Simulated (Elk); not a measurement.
Band structure of Lu3In (Pm-3m, 4 atoms in the cell).

```
Lu3In
1.0
    4.71722     0.00000     0.00000
    0.00000     4.71722     0.00000
    0.00000     0.00000     4.71722
Lu In
3 1
Direct
  0.00000   0.50000   0.50000
  0.50000   0.00000   0.50000
  0.50000   0.50000   0.00000
  0.00000   0.00000   0.00000
```

Method: PBEsol, all-electron FP-LAPW, Elk's shipped species files, default APW+lo basis in Elk 10.2.4.

Settings: xctype = 22; swidth = 0.00367493 Ha; ngridk = 7 7 7; maxscl = 100.

The starting cell comes from a database of computed structures (which also holds hypothetical and non-ambient phases and stackings), without a prior relaxation at this level. Spin-orbit coupling is off. Values depend on the basis (sphere radii, cutoffs, local orbitals), which need not be converged.

Levels in eV from the Fermi level, bands 44 to 51:
| point | 44 | 45 | 46 | 47 | 48 | 49 | 50 | 51 |
|---|---|---|---|---|---|---|---|---|
| Γ | -1.11 | -1.11 | -0.32 | -0.32 | -0.32 | 0.54 | 0.54 | 0.54 |
| X | -1.48 | -0.90 | -0.90 | 0.13 | 0.53 | 1.23 | 1.23 | 1.71 |
| M | -3.27 | -1.91 | -1.09 | 0.31 | 0.46 | 0.46 | 1.57 | 1.57 |
| R | -2.14 | -2.14 | -1.07 | -1.07 | -1.07 | 0.54 | 1.94 | 1.94 |

Bands cross the Fermi level along this path, so the cell is metallic at this level.
